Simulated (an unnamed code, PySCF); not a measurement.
Gas-phase reaction (SMILES): CC(C)(C)N[SiH3] + 3 C (CH4) + N (NH3) -> 3 CC (C2H6) + CN (CH5N) [methanamine] + N[SiH3]; bond separation energy.

Geometries: B3LYP-D3(BJ)/def2-TZVP minima from the unnamed code, one conformer each, not searched for the lowest. Valence correlation only, unless marked. No spin-orbit coupling. Non-relativistic. CBS marks a two-point X^-3 extrapolation of the correlation energy; Hartree-Fock from the larger set. [CCSD(T)-MP2]/basis is that difference in the basis named. Thermal terms are rigid-rotor harmonic-oscillator values from B3LYP-D3(BJ) frequencies (unnamed code or PySCF) at 298.15 K and 1 atm. 1 Eh = 627.5095 kcal/mol.

```
species          E, RI-MP2/CBS(cc-pV(T+d)Z,cc-pV(Q+d)Z)+[CCSD(T)-MP2]/cc-pV(T+d)Z (unnamed code) (Eh)  E, PBE-D3(BJ)/def2-TZVPD (unnamed code + dftd3) (Eh)  H - E (Eh)
---------------  ------------------------------------------------------------------------------  ----------------------------------------------  ----------
CC(C)(C)N[SiH3]                                                                      -503.83798                                      -504.16144     0.17311
C (CH4)                                                                               -40.46125                                       -40.46420     0.04840
CC (C2H6)                                                                             -79.71807                                       -79.73427     0.07887
CN (CH5N)                                                                             -95.75026                                       -95.76899     0.06816
N (NH3)                                                                               -56.50668                                       -56.51114     0.03799
N[SiH3]                                                                              -346.80066                                      -347.07383     0.05540
```

### Question
Work out ΔE and ΔH at 298.15 K at the first level, then ΔH at the second.

### Answer

1. ΔE = [3×(-79.71807) + (-95.75026) + (-346.80066)] - [(-503.83798) + 3×(-40.46125) + (-56.50668)] = 0.02328 Eh = 14.6 kcal/mol at RI-MP2/CBS(cc-pV(T+d)Z,cc-pV(Q+d)Z)+[CCSD(T)-MP2]/cc-pV(T+d)Z.
2. The terms H - E add up to 0.00387 Eh, so ΔH = (0.02328 + (0.00387))×627.5095 = 17.0 kcal/mol.
3. At PBE-D3(BJ)/def2-TZVPD the same steps give ΔE = 12.3 and ΔH = 14.7 kcal/mol, a shift of -2.3 from the first level.
4. These values are not checked against measurement here, since the tables used lack a sound gas-phase enthalpy of formation for at least one species.
